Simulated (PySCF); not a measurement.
Ligand exchange on a metal centre used in film growth or etching (Sc F-NH2). Gas-phase values, no solvent. One relaxed conformer stands for each flexible species; it need not be the lowest.

Calculation: PySCF with PBE-D3(BJ)/def2-TZVP // BP86-D3(BJ)/def2-SVP. All candidates: neutral, multiplicity 1. 

```
Item             Result
-------------  --------
LUMO           -2.25 eV
HOMO           -5.63 eV
HOMO–LUMO gap   3.38 eV
```

### Question
Identify which member has these values.
A. [Sc(F)2(NH2)]
B. [Sc(F)3]
C. [Sc(NH2)3]
D. [Sc(F)(NH2)2]

### Answer
D, [Sc(F)(NH2)2]. The others give [Sc(NH2)3]: -1.80 eV, -5.19 eV, 3.39 eV; [Sc(F)2(NH2)]: -2.79 eV, -6.17 eV, 3.38 eV; [Sc(F)3]: -3.48 eV, -9.18 eV, 5.70 eV
